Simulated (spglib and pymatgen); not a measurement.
```yaml
crystal:
  lattice:
    - [-6.29911, 6.29911, 2.78513]
    - [6.29911, -6.29911, 2.78513]
    - [6.29911, 6.29911, -2.78513]
  atoms:
    - { symbol: K, position: [0.60020, 0.09050, 0.69390] }
    - { symbol: K, position: [0.09370, 0.39980, 0.49030] }
    - { symbol: K, position: [0.39660, 0.90630, 0.30610] }
    - { symbol: K, position: [0.90950, 0.60340, 0.50970] }
    - { symbol: K, position: [0.50000, 0.50000, 0.00000] }
    - { symbol: La, position: [0.11090, 0.80600, 0.93470] }
    - { symbol: La, position: [0.82380, 0.88910, 0.69510] }
    - { symbol: La, position: [0.87130, 0.17620, 0.06530] }
    - { symbol: La, position: [0.19400, 0.12870, 0.30490] }
    - { symbol: Si, position: [0.74930, 0.40140, 0.14430] }
    - { symbol: Si, position: [0.39500, 0.25070, 0.65210] }
    - { symbol: Si, position: [0.25710, 0.60500, 0.85570] }
    - { symbol: Si, position: [0.59860, 0.74290, 0.34790] }
    - { symbol: O, position: [0.95030, 0.70800, 0.16890] }
    - { symbol: O, position: [0.21860, 0.04970, 0.75770] }
    - { symbol: O, position: [0.53910, 0.78140, 0.83110] }
    - { symbol: O, position: [0.29200, 0.46090, 0.24230] }
    - { symbol: O, position: [0.72200, 0.30060, 0.97500] }
    - { symbol: O, position: [0.25300, 0.27800, 0.57860] }
    - { symbol: O, position: [0.32560, 0.74700, 0.02500] }
    - { symbol: O, position: [0.69940, 0.67440, 0.42140] }
    - { symbol: O, position: [0.11980, 0.61100, 0.73820] }
    - { symbol: O, position: [0.61840, 0.88020, 0.49120] }
    - { symbol: O, position: [0.87280, 0.38160, 0.26180] }
    - { symbol: O, position: [0.38900, 0.12720, 0.50880] }
    - { symbol: O, position: [0.05470, 0.30010, 0.84240] }
    - { symbol: O, position: [0.78770, 0.94530, 0.24540] }
    - { symbol: O, position: [0.45770, 0.21230, 0.15760] }
    - { symbol: O, position: [0.69990, 0.54230, 0.75460] }
    - { symbol: F, position: [0.00000, 0.00000, 0.00000] }
```

Task: Convert this structure to an XYZ file.

Result: 
```xyz
30
Lattice="-6.2991 6.2991 2.7851 6.2991 -6.2991 2.7851 6.2991 6.2991 -2.7851" Properties=species:S:1:pos:R:3 pbc="T T T"
K      1.1603     7.5816    -0.0089
K      5.0166     1.1603     0.0089
K      5.1388    -1.2825     2.7762
K      1.2825     5.1388     2.7940
K      0.0000     0.0000     2.7851
La    10.2663     1.5093    -0.0496
La     4.7898     3.9672     2.8347
La    -3.9672     4.7898     2.7356
La     1.5093     2.3319     0.0496
Si    -1.2825     3.1004     2.8030
Si     3.1987     5.0166    -0.0178
Si     7.5816     3.1987     0.0178
Si     3.1004     1.2825     2.7673
O     -0.4624     2.5902     4.1482
O      3.7089     5.8368    -1.3630
O      6.7615     3.7089     1.3630
O      2.5902     0.4624     1.4221
O      3.4872     8.7961     0.1326
O      3.8021     3.4872    -0.1326
O      2.8119    -2.4970     2.9177
O      2.4970     2.8119     2.6526
O      7.7441     1.5559    -0.0206
O      4.7432     1.4450     2.8057
O     -1.4450     4.7432     2.7645
O      1.5559     4.8541     0.0206
O      6.8522     3.7606    -1.3580
O      2.5385     0.5531     4.1432
O     -0.5531     2.5385     1.4271
O      3.7606     5.7461     1.3580
F      0.0000     0.0000     0.0000
```

The structure is the DFT-relaxed one (GGA, GGA+U or r2SCAN) of Materials Project entry mp-866662. Analysis: spglib and pymatgen, 0.01 Å.
